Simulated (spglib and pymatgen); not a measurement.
Space group I4/mmm (No. 139); a = b = 4.316 Å, c = 10.192 Å, α = β = γ = 90.00°

```tsv
atom	site	symmetry	x	y	z
Sr	2a	4/mmm	0.0000	0.0000	0.0000
Si	4d	-4m2	0.0000	0.5000	0.2500
Pt	4e	4mm	0.0000	0.0000	0.3595
```

### Question
What layers does a cut along (101) meet, and what is the surface unit cell?

### Answer
Surface mesh 4.316 Å × 5.940 Å, angle 111.3°, area 23.89 Å². The stacking repeats (up to a lateral shift) every 3.975 Å. Layers (atoms within 0.1 Å grouped), per mesh:

| layer | height (Å) | atoms | gap to next (Å) |
|---|---|---|---|
| 1 | 0.00 | Pt | 0.44 |
| 2 | 0.44 | Si | 0.99 |
| 3 | 1.43 | Sr | 0.99 |
| 4 | 2.42 | Si | 0.44 |
| 5 | 2.86 | Pt | 1.12 |

Coordinates from mp-1218889 of the Materials Project (computed, not measured). (spglib and pymatgen; tolerance 0.01 Å.)
